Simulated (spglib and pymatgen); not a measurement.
**CaZn: one structure**

CaZn is modelled in the cubic space group Pm-3m (No. 221), the CsCl type structure, Pearson symbol cP2. Cell: a = 3.649 Å, b = 3.649 Å, c = 3.649 Å, α = 90.00°, β = 90.00°, γ = 90.00°. Ca on 1a is surrounded by 8 Zn at 3.160 Å and 6 Ca at 3.649 Å. Zn on 1b is surrounded by 8 Ca at 3.160 Å (cubic). (Neighbours: up to the widest gap in distance over summed covalent radii, below 1.35, at either atom.)

**Question.** List the strongest reflections for neutron radiation (λ = 1.5401 Å).

**Answer.** Simulated powder pattern, neutron, λ = 1.5401 Å (kinematic, ideal powder, no thermal factors, coherent scattering alone; the 30 strongest lines at most, above 1 %, up to 2θ = 90°):

| 2θ (°) | d (Å) | I/Imax (%) | hkl |
|---|---|---|---|
| 34.73 | 2.580 | 100 | (110) |
| 49.93 | 1.824 | 26 | (200) |
| 62.26 | 1.490 | 74 | (211) |
| 73.30 | 1.290 | 30 | (220) |
| 83.73 | 1.154 | 51 | (310) |

Coordinates from mp-1039147 of the Materials Project (computed, not measured). By spglib and pymatgen, symprec 0.01 Å.
